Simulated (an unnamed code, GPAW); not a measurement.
# Ta2CCl2 MXene monolayer: work function by functional and basis

Aim: the work function of both faces of Ta2CCl2 MXene monolayer, and its spread over functionals and bases.

Program: GPAW 26.7.0 and the unnamed code. Level of theory: unnamed-code plane waves; layer without images along its normal, relaxation of atoms and in-plane cell, in the first sound run; inputs show where later runs differ. Results are calculated unless marked as measured.

## (1) The structure

The cell holds 5 atoms: 2 Cl, 2 Ta and 1 C. Its edges and angles: a = 3.226 Å, b = 3.226 Å, c = 22.029 Å, α = 90.0°, β = 90.0°, γ = 120.0°. Vacuum lies along c.

## (2) Relaxation

Forces are removed first; all later runs use this geometry.

The input, input.yaml:

```yaml
crystal:
  lattice:
    - [3.22608, 0.0, 0.0]
    - [-1.61304, 2.7938672346, 0.0]
    - [0.0, 0.0, 22.0291262556]
  atoms:
    - { symbol: Cl, position: [0.3333333333, 0.6666666667, 0.3631555745] }
    - { symbol: Ta, position: [0.6666666667, 0.3333333333, 0.4422162639] }
    - { symbol: C, position: [0.0, 0.0, 0.5] }
    - { symbol: Ta, position: [0.3333333333, 0.6666666667, 0.5577837361] }
    - { symbol: Cl, position: [0.6666666667, 0.3333333333, 0.6368444255] }
  periodic: [true, true, false]
kpoints:
  mp_grid: { grid: [12, 12, 1] }
hamiltonian:
  xc: pbe
scf:
  occupations: { method: fermi_dirac, width: 0.05 }
relax:
  f_tol: 0.01
  max_steps: 90
  cell: {}
```

On the command line:

```bash
dft run input.yaml --threads 4 --pin off --max-ram 8192MiB --backend cpu --events-out ev --progress --plain --runs-dir out
```

Numbers of over 12 decimals in the logs are rounded to 6 here.

The log of the run:

```text
Warning: crystal.periodic: the lattice vector that does not repeat stood 0.000° off the slab's normal, 22.029 Å along it as the deck builds it. The run solves the slab on a vector along the normal, 35.858 Å long, with every atom where it was (on the deck's vector they left 16.00 Å outside them, and the widest stretch free of ions among them is 1.74 Å). A fractional position that the run reports is one of the run's ce [...]
crystal.periodic: the lattice vector that does not repeat stood 0.000° off the slab's normal, 22.029 Å along it as the deck builds it. The run solves the slab on a vector along the normal, 35.858 Å long, with every atom where it was (on the deck's vector they left 16.00 Å outside them, and the widest stretch free of ions among them is 1.74 Å). A fractional position that the run reports is one of the run's cell, which [...]
Engine: dft, x86_64-unknown-linux-gnu
Pseudopotentials: kind: paw
Pseudopotential: Cl, paw, valence charge 7, recommended cutoff 420 eV (normal), Cl.paw
Pseudopotential: Ta, paw, valence charge 13, recommended cutoff 420 eV (normal), Ta.paw
Pseudopotential: C, paw, valence charge 4, recommended cutoff 420 eV (normal), C.paw
Functional definition: PBE
  parameter kappa = 0.804
  parameter beta = 0.066725
  exchange = pbe_x(kappa = kappa, mu = beta*pi^2/3)
  correlation = pbe_c(beta = beta)
Crystal: 5 atoms, lattice volume = 323.199 Å³
Basis set: ecut = 420 eV, 6443 PW (Γ), exchange–correlation on 48×48×480 points (8 copies of the dense FFT grid, shifted against one another)
Bands: 27, of which v1, the nominal top of the filled ones, is band 22 counted from 1 (21 counted from 0)
Symmetry: 12 space group operations
Space group: P-3m1 (ITA 164), of the structure as read, at distance tolerance 6.9e-5 Å
k-points: 19 of 144
Non-local potential: Cl, projectors of the file, l = 0: 2, l = 1: 2, l = 2: 2
Non-local potential: Ta, projectors of the file, l = 0: 3, l = 1: 2, l = 2: 2, l = 3: 1
Non-local potential: C, projectors of the file, l = 0: 2, l = 1: 2, l = 2: 1
PAW form: soft (Blöchl's): semilocal exchange-correlation on the pseudo side does not see the compensation charge
PAW one-centre angular grid: Cl, 110 points (default); XC on 64 Gauss nodes
PAW one-centre angular grid: Ta, 590 points (default); XC on 64 Gauss nodes
PAW one-centre angular grid: C, 110 points (default); XC on 64 Gauss nodes
Initial density: superposition of atomic densities (neutral atoms: chi_scale 0, normalization atom), corrected by the library's trained network
Initial wavefunctions: pseudopotential atomic-orbital guess
Functional: x = pbe(κ = 0.804, μ = 0.219515), c = pbe(β = 0.066725)
SCF iter   1: F=—  HF=-22278.182168 eV  |F-HF|=—  |Δ(HF+E_count)|=         —  Δρ=4.19e-3  dr2=5.08e-1  ethr=1.77e-3  ⟨swp⟩=12.9  Hψ=3916  notcnv=0
preconditioner: auto → LDOS  [metal: Δε(μ)=0.015 eV  Ē_g=9.067 eV  σ=0.050 eV  W_gap=0.08  n_scr=22 (ndim 8)  ℏωp=10.9 eV  f_vac=0.733  D(μ)=3.09/eV (n_scr^D=14)  β→1.0]
SCF iter   2: F=—  HF=-22278.106685 eV  |F-HF|=—  |Δ(HF+E_count)|=   7.55e-2  Δρ=2.10e-3  dr2=1.66e-2  ethr=1.15e-3  ⟨swp⟩=3.5  Hψ=996  notcnv=0  defer=1
SCF iter   3: F=—  HF=-22278.105327 eV  |F-HF|=—  |Δ(HF+E_count)|=   1.36e-3  Δρ=1.01e-3  dr2=7.50e-3  ethr=3.77e-5  ⟨swp⟩=3.7  Hψ=1419  notcnv=0  defer=1
SCF iter   4: F=—  HF=-22278.104355 eV  |F-HF|=—  |Δ(HF+E_count)|=   9.72e-4  Δρ=3.20e-4  dr2=5.55e-4  ethr=1.71e-5  ⟨swp⟩=2.9  Hψ=946  notcnv=0  defer=1
SCF iter   5: F=—  HF=-22278.104235 eV  |F-HF|=—  |Δ(HF+E_count)|=   1.20e-4  Δρ=6.89e-5  dr2=1.92e-5  ethr=1.26e-6  ⟨swp⟩=3.6  Hψ=1096  notcnv=0  defer=1
SCF iter   6: F=—  HF=-22278.104173 eV  |F-HF|=—  |Δ(HF+E_count)|=   6.14e-5  Δρ=1.92e-5  dr2=9.21e-7  ethr=4.37e-8  ⟨swp⟩=3.5  Hψ=1253  notcnv=0  defer=1
SCF iter   7: F=-22278.104176 eV  HF=-22278.104176 eV  |F-HF|=5.74e-8  |Δ(HF+E_count)|=   2.73e-6  Δρ=3.63e-6  dr2=4.43e-8  ethr=2.27e-10  ⟨swp⟩=8.8  Hψ=3054  notcnv=0
SCF 1 converged in 7 iterations: F = -22278.104176 eV  dr2 = 4.43e-8
  greatest PAW one-centre occupation: 0.999 electrons in one spin orbital (limit 2), on the Ta atom at site 3 (counted from 0), in its partial waves of l = 0
relax step   1: F+E_penalty+E_count = -22278.10417623 eV  Δ(F+E_penalty+E_count) = +0.000e0 eV  max|allowed force component| = 3.884e0 eV/Å  Δτ_max = 0.0000 Å  P = -0.496 N/m  Ω = 323.199 Å³  fix = [c, alpha, beta]  reactions: c -0.000 N/m  (7 SCF iters, dr2 threshold 1.00e-7 eV, accepted)
Crystal: 5 atoms, lattice volume = 324.893 Å³
Basis set: ecut = 420 eV, 6479 PW (Γ), exchange–correlation on 48×48×480 points (8 copies of the dense FFT grid, shifted against one another)
Initial density: handed on by an earlier stage of this run
Initial wavefunctions: those handed on with the density
iter 1 solved again at ethr=9.32e-4 eV; its pass at ethr=3.10e-3 eV (dr2=4.10e-1 eV) is discarded
SCF iter   1: F=—  HF=-22278.952654 eV  |F-HF|=—  |Δ(HF+E_count)|=         —  Δρ=1.02e-2  dr2=4.05e-1  ethr=9.32e-4  ⟨swp⟩=1.7  Hψ=4467  notcnv=0
preconditioner: auto → LDOS  [insulator: Δε(μ)=0.310 eV  Ē_g=9.389 eV  σ=0.050 eV  W_gap=0.65  n_scr=22 (ndim 8)  ℏωp=10.9 eV  f_vac=0.738  D(μ)=1.21/eV (n_scr^D=8)  ε∞_Penn≈2.3  β→1.0]
SCF iter   2: F=—  HF=-22278.984732 eV  |F-HF|=—  |Δ(HF+E_count)|=   3.21e-2  Δρ=9.10e-3  dr2=4.86e-1  ethr=9.20e-4  ⟨swp⟩=4.9  Hψ=1515  notcnv=0
SCF iter   3: F=—  HF=-22278.857492 eV  |F-HF|=—  |Δ(HF+E_count)|=   1.27e-1  Δρ=1.57e-3  dr2=8.78e-3  ethr=9.20e-4  ⟨swp⟩=3.7  Hψ=1260  notcnv=0  defer=2
SCF iter   4: F=—  HF=-22278.858193 eV  |F-HF|=—  |Δ(HF+E_count)|=   7.02e-4  Δρ=5.07e-4  dr2=8.83e-4  ethr=2.00e-5  ⟨swp⟩=3.3  Hψ=1239  notcnv=0  defer=2
SCF iter   5: F=—  HF=-22278.857933 eV  |F-HF|=—  |Δ(HF+E_count)|=   2.60e-4  Δρ=1.66e-4  dr2=5.71e-5  ethr=2.01e-6  ⟨swp⟩=3.3  Hψ=1133  notcnv=0  defer=2
SCF iter   6: F=—  HF=-22278.857891 eV  |F-HF|=—  |Δ(HF+E_count)|=   4.17e-5  Δρ=6.81e-5  dr2=2.41e-5  ethr=1.30e-7  ⟨swp⟩=3.7  Hψ=1245  notcnv=0  defer=2
SCF iter   7: F=—  HF=-22278.857887 eV  |F-HF|=—  |Δ(HF+E_count)|=   4.60e-6  Δρ=2.12e-5  dr2=1.24e-6  ethr=5.48e-8  ⟨swp⟩=3.6  Hψ=1202  notcnv=0  defer=2
SCF iter   8: F=-22278.857887 eV  HF=-22278.857887 eV  |F-HF|=7.03e-8  |Δ(HF+E_count)|=   3.51e-7  Δρ=5.85e-6  dr2=8.48e-8  ethr=1.14e-9  ⟨swp⟩=7.9  Hψ=2820  notcnv=0
SCF 2 converged in 8 iterations: F = -22278.857887 eV  dr2 = 8.48e-8
relax step   2: F+E_penalty+E_count = -22278.85788729 eV  Δ(F+E_penalty+E_count) = -7.537e-1 eV  max|allowed force component| = 1.185e0 eV/Å  Δτ_max = 0.1946 Å  P = +6.578 N/m  Ω = 324.893 Å³  energy of the carried Pulay correction = -2.503e-4 eV  fix = [c, alpha, beta]  reactions: c +0.000 N/m  (8 SCF iters, dr2 threshold 5.00e-7 eV, accepted)
Crystal: 5 atoms, lattice volume = 343.394 Å³
Basis set: ecut = 420 eV, 6815 PW (Γ), exchange–correlation on 48×48×480 points (8 copies of the dense FFT grid, shifted against one another)
iter 1 solved again at ethr=1.55e-4 eV; its pass at ethr=3.10e-3 eV (dr2=6.81e-2 eV) is discarded
SCF iter   1: F=—  HF=-22279.000516 eV  |F-HF|=—  |Δ(HF+E_count)|=         —  Δρ=4.24e-3  dr2=7.24e-2  ethr=1.55e-4  ⟨swp⟩=3.4  Hψ=4804  notcnv=0
preconditioner: auto → LDOS  [insulator: Δε(μ)=0.216 eV  Ē_g=9.248 eV  σ=0.050 eV  W_gap=0.63  n_scr=22 (ndim 8)  ℏωp=10.6 eV  f_vac=0.747  D(μ)=1.43/eV (n_scr^D=8)  ε∞_Penn≈2.3  β→1.0]
SCF iter   2: F=—  HF=-22279.000986 eV  |F-HF|=—  |Δ(HF+E_count)|=   4.71e-4  Δρ=3.68e-3  dr2=6.66e-2  ethr=1.55e-4  ⟨swp⟩=4.4  Hψ=1176  notcnv=0
SCF iter   3: F=—  HF=-22278.984450 eV  |F-HF|=—  |Δ(HF+E_count)|=   1.65e-2  Δρ=4.72e-4  dr2=9.41e-4  ethr=1.51e-4  ⟨swp⟩=3.2  Hψ=1110  notcnv=0  defer=1
SCF iter   4: F=—  HF=-22278.984281 eV  |F-HF|=—  |Δ(HF+E_count)|=   1.69e-4  Δρ=7.38e-5  dr2=1.36e-5  ethr=2.14e-6  ⟨swp⟩=3.8  Hψ=1239  notcnv=0  defer=1
SCF iter   5: F=—  HF=-22278.984204 eV  |F-HF|=—  |Δ(HF+E_count)|=   7.73e-5  Δρ=2.09e-5  dr2=1.93e-6  ethr=3.09e-8  ⟨swp⟩=4.0  Hψ=1366  notcnv=0  defer=1
SCF iter   6: F=-22278.984205 eV  HF=-22278.984205 eV  |F-HF|=4.44e-7  |Δ(HF+E_count)|=   1.17e-6  Δρ=6.99e-6  dr2=1.20e-7  ethr=1.14e-9  ⟨swp⟩=8.0  Hψ=2850  notcnv=0
SCF 3 converged in 6 iterations: F = -22278.984205 eV  dr2 = 1.20e-7
relax step   3: F+E_penalty+E_count = -22278.98420534 eV  Δ(F+E_penalty+E_count) = -1.263e-1 eV  max|allowed force component| = 9.390e-2 eV/Å  Δτ_max = 0.1210 Å  P = +0.111 N/m  Ω = 343.394 Å³  energy of the carried Pulay correction = -2.902e-3 eV  fix = [c, alpha, beta]  reactions: c +0.000 N/m  (6 SCF iters, dr2 threshold 5.00e-7 eV, accepted)
[...]
relax step   4: F+E_penalty+E_count = -22278.98603417 eV  Δ(F+E_penalty+E_count) = -1.829e-3 eV  max|allowed force component| = 7.929e-2 eV/Å  Δτ_max = 0.0217 Å  P = -0.141 N/m  Ω = 341.957 Å³  energy of the carried Pulay correction = -2.701e-3 eV  fix = [c, alpha, beta]  reactions: c -0.000 N/m  (5 SCF iters, dr2 threshold 5.00e-7 eV, accepted)
[...]
relax step   5: F+E_penalty+E_count = -22278.98622343 eV  Δ(F+E_penalty+E_count) = -1.893e-4 eV  max|allowed force component| = 8.541e-3 eV/Å  Δτ_max = 0.0031 Å  P = +0.011 N/m  Ω = 342.037 Å³  energy of the carried Pulay correction = -2.712e-3 eV  fix = [c, alpha, beta]  reactions: c +0.000 N/m  (4 SCF iters, dr2 threshold 3.93e-7 eV, accepted)
[...]
relax step   6: F+E_penalty+E_count = -22278.99006800 eV  Δ(F+E_penalty+E_count) = -3.845e-3 eV  max|allowed force component| = 8.133e-3 eV/Å  Δτ_max = 0.0000 Å  P = +0.072 N/m  Ω = 342.037 Å³  fix = [c, alpha, beta]  reactions: c +0.000 N/m  stress off target by 7.24e-2 N/m on what of the cell is left free  SCF on the basis re-selected at this cell (its energy is not comparable with the rows above)  (7 SCF iters)
[...]
relax step   7: F+E_penalty+E_count = -22278.99005131 eV  Δ(F+E_penalty+E_count) = +1.668e-5 eV  max|allowed force component| = 3.458e-4 eV/Å  Δτ_max = 0.0010 Å  P = -0.001 N/m  Ω = 342.272 Å³  energy of the carried Pulay correction = -3.212e-5 eV  fix = [c, alpha, beta]  reactions: c -0.000 N/m  (5 SCF iters, dr2 threshold 5.10e-9 eV, accepted)
iter 1 solved again at ethr=9.22e-8 eV; its pass at ethr=3.10e-3 eV (dr2=4.06e-5 eV) is discarded
SCF iter   1: F=—  HF=-22278.990175 eV  |F-HF|=—  |Δ(HF+E_count)|=         —  Δρ=1.06e-6  dr2=1.19e-9  ethr=9.22e-8  ⟨swp⟩=6.7  Hψ=6615  notcnv=0
eigensolver tolerance schedule: the retry pair's looser diagonalisation over-reported the residual by 34179.94 of it (diagonalisation noise at an unbounded share of the residual, at the tolerance the schedule requests for it); recorded, not acted on — ethr = c·dr2/N_el stays at c = 1.0e-1
SCF iter   2: F=—  HF=-22278.990081 eV  |F-HF|=—  |Δ(HF+E_count)|=   9.43e-5  Δρ=7.92e-7  dr2=2.23e-9  ethr=2.70e-12  ⟨swp⟩=7.5  Hψ=2663  notcnv=0
SCF iter   3: F=—  HF=-22278.990081 eV  |F-HF|=—  |Δ(HF+E_count)|=  9.68e-10  Δρ=3.11e-7  dr2=1.18e-10  ethr=2.70e-12  ⟨swp⟩=3.1  Hψ=1085  notcnv=0
SCF iter   4: F=—  HF=-22278.990081 eV  |F-HF|=—  |Δ(HF+E_count)|=  4.07e-10  Δρ=1.46e-7  dr2=7.43e-11  ethr=1.00e-12  ⟨swp⟩=2.8  Hψ=851  notcnv=0
SCF iter   5: F=-22278.990081 eV  HF=-22278.990081 eV  |F-HF|=1.64e-10  |Δ(HF+E_count)|=  1.46e-11  Δρ=2.88e-8  dr2=3.21e-12  ethr=1.00e-12  ⟨swp⟩=9.5  Hψ=3984  notcnv=0
SCF 8 converged in 5 iterations: F = -22278.990081 eV  dr2 = 3.21e-12
relax step   8: F+E_penalty+E_count = -22278.99008075 eV  Δ(F+E_penalty+E_count) = -2.944e-5 eV  max|allowed force component| = 3.378e-4 eV/Å  Δτ_max = 0.0000 Å  P = -0.001 N/m  Ω = 342.272 Å³  fix = [c, alpha, beta]  reactions: c -0.000 N/m  stress off target by 6.34e-4 N/m on what of the cell is left free  SCF on the basis re-selected at this cell (its energy is not comparable with the rows above)  (5 SCF iters)
basis re-selected at this cell: Δ(F+E_penalty+E_count) = -2.944e-5 eV, ΔP = +0.000 N/m vs the last step (what re-selecting the basis moved, of the pressure what is left beyond the Pulay correction that the steps carried, after the strain that the cell walked since its last selection, with what the two solves' SCF thresholds leave and, on support functions, any second-order correction that the steps lacked; it is no m [...]
SCF converged after 5 iterations
Free energy (F): -22278.990081 eV
Harris-Foulkes:  -22278.990081 eV  (|F-HF|=1.64e-10)
Internal energy: -22278.978753 eV  (E = F + TS)
E sigma→0 (E₀):  -22278.984417 eV
Entropy (-TS):   -0.011328 eV (-2.266 meV/atom)
Fermi energy:    -3.650026 eV
--- Per-component energies (eV) ---
  E_band       = -1074.881492
  E_kinetic    = 1147.272054
  E_local      = -126553.903737  (includes V_loc(G=0)·N_el)
  E_nonlocal   = 113.215282
  E_hartree    = 62579.884807
  E_xc         = -700.929838
  E_vxc        = -714.123600  (∫ρ·V_xc dr)
  E_paw        = -18211.421326  (= ΣΔE_a)
  E_vpaw       = -227.111408  (= ΣTr[D̂ρ^β])
  E_aug_tail   = 0.000467  (compensation charges beyond the density's cutoff)
  E_ewald      = 59346.903538
  E_smearing   = -0.011328  (= −TS)
  E_closure    = -0.000000  (closes the sum)
  Σ components = -22278.990081   (vs F -22278.990081, Δ=0.00e0)
--- Forces (eV/Å), atoms counted from 1 ---
  atom   1  Cl     0.00000000     0.00000000     0.00033778
  atom   2  Ta     0.00000000    -0.00000000     0.00008392
  atom   3  C     -0.00000000     0.00000000     0.00000000
  atom   4  Ta    -0.00000000     0.00000000    -0.00008392
  atom   5  Cl    -0.00000000     0.00000000    -0.00033778
  max |Σ_I F_I| component: 1.85e-17 eV/Å
--- 2D stress c σ (N/m, compression-positive) ---
       -0.000634       0.000000      -0.000000
        0.000000      -0.000634      -0.000000
       -0.000000      -0.000000      -0.000000
  P = ½ c Tr σ = -0.0006 N/m
--- Relaxed structure (6 steps of the walk, 6 accepted, 2 SCFs on fresh bases) ---
  F+E_penalty+E_count = -22278.99008075 eV   max|allowed force component| = 3.378e-4 eV/Å   (the final SCF, on the basis selected at the relaxed cell)
  cell:  # Å, volume = 342.2719 Å³
    - [3.319906, 0.0, 0]
    - [-1.659953, 2.875123, 0]
    - [0, 0, 35.858253]
  atoms:
    - { symbol: Cl, position: [0.333333, 0.666667, 0.226880] }
    - { symbol: Ta, position: [0.666667, 0.333333, 0.277447] }
    - { symbol: C, position: [0, 0, 0.307170] }
    - { symbol: Ta, position: [0.333333, 0.666667, 0.336892] }
    - { symbol: Cl, position: [0.666667, 0.333333, 0.387459] }
```

It took 17 s on 4 threads of Intel Xeon 6975P-C (Granite Rapids), shared host; peak memory 0.7 GiB; 58 s of CPU time.

Relaxation path:

```tsv
step	energy less that of the first step (eV)	largest force component (eV/Å)	volume (Å³)
1	0.0000	3.8841	323.20
2	-0.7537	1.1846	324.89
3	-0.8800	0.0939	343.39
4	-0.8819	0.0793	341.96
5	-0.8820	0.0085	342.04
6*	-0.8859	0.0081	342.04
7	-0.8859	0.0003	342.27
8*	-0.8859	0.0003	342.27
```

Relaxation steps marked * repeat the geometry before them on a plane-wave basis chosen anew for their cell, so energy and pressure can jump there.

The run keeps the 12 symmetry operations that it works with, so distortions that break them were not tested.

```tsv
cell as run	before	after	change
a (Å)	3.226	3.320	+2.9 %
b (Å)	3.226	3.320	+2.9 %
```

The atoms that moved most (Å, along periodic axes as changes of fractional coordinates times the final cell, across vacuum about the mean position):

```tsv
atom	dx	dy	dz	length
Ta2	0.000	0.000	0.207	0.207
Ta4	0.000	0.000	-0.207	0.207
Cl1	0.000	0.000	0.136	0.136
Cl5	0.000	0.000	-0.136	0.136
```

Final coordinates:

```xyz
5
Lattice="3.3199 0.0000 0.0000 -1.6600 2.8751 0.0000 0.0000 0.0000 35.8583" Properties=species:S:1:pos:R:3
Cl    0.0000    1.9167    8.1355
Ta    1.6600    0.9584    9.9488
C     0.0000    0.0000   11.0146
Ta    0.0000    1.9167   12.0804
Cl    1.6600    0.9584   13.8936
```

Numbers from this step:

```yaml
free_energy: -22278.9901 eV
smearing_term_ts: 0.01133 eV
symmetry_operations: 12
```

The relaxation lowered the energy of the cell by 0.886 eV.

(Continued in part 2 of 3.)

[Logs are printed without paths, hosts, clocks, repeated set-up lines and the standing remarks that a program may print on its own settings, such as how far it seeks lower states.]

[Hosts, paths, dates, database ids (printed as entryN), source tags and the programs' standing remarks are cut or masked in the printed files.]
